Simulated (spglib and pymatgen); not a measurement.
An unreduced description of a crystal follows.

```
YbGeRh
1.0
    7.20238     0.00000     7.10170
    7.20238     4.39887    -7.10170
    7.20238     4.39887     0.00000
Ge Rh Yb
4 4 4
Direct
  0.64379   0.39231   0.51698
  0.04397   0.29249   0.11680
  0.54397   0.50699   0.90230
  0.14379   0.60681   0.30248
  0.69722   0.98347   0.42582
  0.99054   0.77679   0.13250
  0.19722   0.12251   0.28678
  0.49054   0.91583   0.99346
  0.33507   0.37795   0.53134
  0.35269   0.89557   0.51372
  0.85269   0.52135   0.88794
  0.83507   0.00373   0.90556
```

**Question.** Find the space group, the conventional cell and the occupied Wyckoff positions.

**Answer.** Orthorhombic, point group mmm, Pearson symbol oP12; the primitive cell holds 12 atoms. Sites, in one of the equivalent choices of origin:

Space group Pnma (No. 62); a = 7.2024 Å, b = 4.3989 Å, c = 7.1017 Å, α = β = γ = 90.00°

```tsv
atom	site	symmetry	x	y	z
Yb	4c	.m.	0.0088	0.7500	0.3129
Ge	4c	.m.	0.2999	0.2500	0.3927
Rh	4c	.m.	0.1467	0.2500	0.0695
```

The structure is the DFT-relaxed one (GGA, GGA+U or r2SCAN) of Materials Project entry mp-20498. By spglib and pymatgen, symprec 0.01 Å.
